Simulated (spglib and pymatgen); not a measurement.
The cell below is in an arbitrary setting: basis, origin, orientation and order of atoms are not standard.

```
CELL_PARAMETERS angstrom
     -5.44645    -7.60970     2.33596
     -2.17287     2.01620    -4.25606
      4.87218    -1.77055    -0.16591
ATOMIC_POSITIONS crystal
  Ge 0.16626 0.15894 0.35940
  Ge 0.82529 0.48464 0.35177
  Ge 0.82529 0.15131 0.68510
  Ge 0.32529 0.98464 0.85177
  Ge 0.32529 0.65131 0.18510
  Ge 0.48432 0.47700 0.67746
  Mn 0.07601 0.06869 0.76915
  Mn 0.07601 0.56869 0.26915
  Mn 0.57457 0.56725 0.26771
  Mn 0.57457 0.06725 0.26771
  Mn 0.57457 0.06725 0.76771
  Mn 0.07601 0.56869 0.76915
  Yb 0.82529 0.81797 0.01843
```

**Question.** Determine the space group and list the independent atoms.

**Answer.** Hexagonal, point group 6/mmm, Pearson symbol hP13; the primitive cell holds 13 atoms. Sites, in one of the equivalent choices of origin:

Space group P6/mmm (No. 191); a = 5.1866 Å, b = 5.1866 Å, c = 8.1319 Å, α = 90.00°, β = 90.00°, γ = 120.00°

| atom | site | symmetry | x | y | z |
|---|---|---|---|---|---|
| Yb | 1a | 6/mmm | 0.0000 | 0.0000 | 0.0000 |
| Mn | 6i | 2mm | 0.5000 | 0.5000 | 0.2507 |
| Ge | 2c | -6m2 | 0.3333 | 0.6667 | 0.0000 |
| Ge | 2d | -6m2 | 0.3333 | 0.6667 | 0.5000 |
| Ge | 2e | 6mm | 0.0000 | 0.0000 | 0.3410 |

Coordinates from mp-1104772 of the Materials Project (computed, not measured). Analysis: spglib and pymatgen, 0.01 Å.
